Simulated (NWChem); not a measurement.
```tsv
	SMILES	formula	geometry optimised at
A	C=[CH][Al]([OH])[F]	C2H4AlFO	PBE0/def2-SVP
B	FBS	BH2SF	PBE-D3(BJ)/def2-SVP
C	CN[SiH2]F	CH6FNSi	PBE0/def2-SVP
D	CBO[SiH3]	CH7BOSi	PBE0/def2-SVP
```

Problem. Rank by dipole moment, lowest first, as NWChem gives it at PBE0/6-31G*. Flexible species stand in one conformer each, which need not be the lowest.

Solution. D (0.54 D), A (0.93 D), B (1.55 D), C (2.16 D)
